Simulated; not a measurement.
CaS (rock salt), {110} plane, cut in the gap of 2.02 Å between CaS and CaS layers, slip along <001>. One fault in a tilted periodic cell of 8 layers (16.155 Å high, held); atoms relax along the normal alone, which with the held height raises the peaks somewhat. Slip vector 5.712 Å long. k-points: Γ-centred 5×7×2 mesh; occupations: Fermi-Dirac, 0.050 eV; spin polarisation not allowed. Scalar-relativistic, no spin-orbit coupling.

**Question.** Give the shape of the fault-energy line (peak, inner minima, steepest slope) at the level PBE.

**Answer.** 
* **highest fault energy on the line**: 2780 mJ/m² at 0.50 of the slip
* **inner minima (faults that can rest on this line)**: none on the points computed
* **steepest rise (ideal shear stress of rigid slip, from neighbouring points)**: 17 GPa
* **pressure of the held cell at the peak**: 3.62 GPa
(fraction of slip, γ (mJ/m²)): (0.000, 0); (0.056, 83); (0.111, 332); (0.167, 744); (0.222, 1269); (0.278, 1794); (0.333, 2224); (0.389, 2534); (0.444, 2720); (0.500, 2782); (0.556, 2720); (0.611, 2534); (0.667, 2224); (0.722, 1794); (0.778, 1269); (0.833, 744); (0.889, 332); (0.944, 83)
